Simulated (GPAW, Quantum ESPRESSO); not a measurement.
A GPAW input for a self-consistent single point of Zn2SeS (P1, 4 atoms in the cell) (DFT PBEsol+U, plane waves, GPAW PAW datasets PBEsol (made by gpaw-setup)):

```python
from ase import Atoms
from ase.units import GPa
from gpaw import GPAW

atoms = Atoms(['Zn', 'Zn', 'Se', 'S'],
              cell=[[3.909290, 0.000000, 0.000000],
                    [0.000000, 3.909290, 0.000000],
                    [0.000000, 0.000000, 5.522120]],
              scaled_positions=[[0.510624, -0.011305, 0.756305],
                                [-0.006087, 0.509039, 0.234988],
                                [0.000085, -0.002045, 0.501695],
                                [0.495378, 0.504311, 0.007012]],
              pbc=True)

calc = GPAW(mode={'name': 'pw', 'ecut': 800},
            xc='PBEsol',
            setups={'Zn': ':d,8.0'},
            kpts={'size': (5, 5, 4), 'gamma': True},
            occupations={'name': 'fixed-uniform'},
            nbands=-8,
            convergence={'density': 1e-05, 'energy': 1e-05, 'bands': -6},
            symmetry={'symmorphic': False, 'tolerance': 0.0005},
            maxiter=100)

atoms.calc = calc

energy = atoms.get_potential_energy()
print('Energy (eV):', round(energy, 6))
forces = atoms.get_forces()
print('Forces (eV/Ang):')
print(forces.round(5))
stress = atoms.get_stress()
print('Stress (GPa, Voigt):', (stress / GPa).round(4))
```

Problem. Translate this input to Quantum ESPRESSO.

Solution. One input that does it (others would too):

```fortran
&CONTROL
 calculation = 'scf'
 outdir = './work'
 pseudo_dir = './'
 verbosity = 'high'
 tprnfor = .true.
 tstress = .true.
/
&SYSTEM
 ibrav = 0
 celldm(1) = 7.3874874417
 nat = 4
 ntyp = 3
 ecutwfc = 50
 ecutrho = 250
 occupations = 'fixed'
 nbnd = 28
/
&ELECTRONS
 conv_thr = 1e-10
/
ATOMIC_SPECIES
Zn    65.3800  zn_pbesol_v1.uspp.F.UPF
Se    78.9710  se_pbesol_v1.uspp.F.UPF
S     32.0600  s_pbesol_v1.4.uspp.F.UPF
ATOMIC_POSITIONS {angstrom}
Zn    1.9961772970   -0.0441945235    4.1764069666
Zn   -0.0237958482    1.9899810723    1.2976319346
Se    0.0003322896   -0.0079944980    2.7704199934
S     1.9365762616    1.9714979492    0.0387211054
K_POINTS {automatic}
5 5 4  0 0 0
CELL_PARAMETERS {alat}
   1.0000000000     0.0000000000     0.0000000000
   0.0000000000     1.0000000000     0.0000000000
   0.0000000000     0.0000000000     1.4125634067
HUBBARD {ortho-atomic}
U Zn-3d 8
```

Basis settings and potentials, where a program has them, do not carry over. This input uses DFT, PBEsol+U, plane waves, GBRV 1.5 ultrasoft (PBESOL) pseudopotentials.

The starting cell comes from a database of computed structures (which also holds hypothetical and non-ambient phases and stackings), without a prior relaxation at this level. Its atoms were displaced at random from the sites of space group no. 115.
